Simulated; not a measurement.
We look at the energy of one spin order of MnB (Pnma) over another. The value is E(A) − E(B), in meV per atom.

A: MnB (Pnma), 8 atoms in the cell; spin state with PBE: run without spin, k-point mesh 12×8×6 on the run's own vectors.
```cif
data_B4Mn4
_chemical_formula_sum 'Mn4 B4'
_space_group_name_H-M_alt 'Pnma'
_space_group_IT_number 62
_space_group_name_Hall '-P 2ac 2n'
_cell_length_a 5.52601
_cell_length_b 2.84355
_cell_length_c 4.08438
_cell_angle_alpha 90.000
_cell_angle_beta 90.000
_cell_angle_gamma 90.000
loop_
_space_group_symop_operation_xyz
  'x, y, z'
  '-x, -y, -z'
  '-x+1/2, -y, z+1/2'
  'x+1/2, y, -z+1/2'
  'x+1/2, -y+1/2, -z+1/2'
  '-x+1/2, y+1/2, z+1/2'
  '-x, y+1/2, -z'
  'x, -y+1/2, z'
loop_
_atom_site_label
_atom_site_type_symbol
_atom_site_symmetry_multiplicity
_atom_site_Wyckoff_symbol
_atom_site_fract_x
_atom_site_fract_y
_atom_site_fract_z
_atom_site_occupancy
Mn1 Mn 4 c 0.18088 0.25000 0.11770 1
B1 B 4 c 0.03451 0.25000 0.61605 1
```

B: MnB (Pnma), 8 atoms in the cell; spin state with PBE: parallel moments, net moment 7.3 μB a cell, k-point mesh 12×8×6 on the run's own vectors.
```
CELL_PARAMETERS angstrom
      0.00000     2.97954     0.00000
      0.00000     0.00000     4.10986
      5.44155     0.00000     0.00000
ATOMIC_POSITIONS crystal
  Mn 0.25000 0.12296 0.17558
  Mn 0.75000 0.62296 0.32442
  Mn 0.25000 0.37704 0.67558
  Mn 0.75000 0.87704 0.82442
  B  0.25000 0.61515 0.03359
  B  0.75000 0.11515 0.46641
  B  0.25000 0.88485 0.53359
  B  0.75000 0.38485 0.96641
```

Plane-wave PAW calculations with the program, its default PAW set, cutoff 500 eV. The structures are at rest with PBE; other levels are single points on them. Neutral cells; Fermi-Dirac smearing of at most 0.05 eV in the solids, energies taken to zero width. The lattices are those relaxed with PBE, so at other levels the solids can be strained. A dispersion term (D3(BJ), or D4 for r2SCAN) was computed beside these levels and is taken off wherever the name lacks it. No zero-point or thermal terms. No structure search was made; lower ones may exist. No search over spin orders was made beyond those shown. The state moves with the level: B has a net moment of 8.3 μB with r2SCAN and 7.3 μB with PBE.

Task: Predict the value from r2SCAN.

Result: 283 meV/atom for A less B, so parallel moments (B) lies lower.
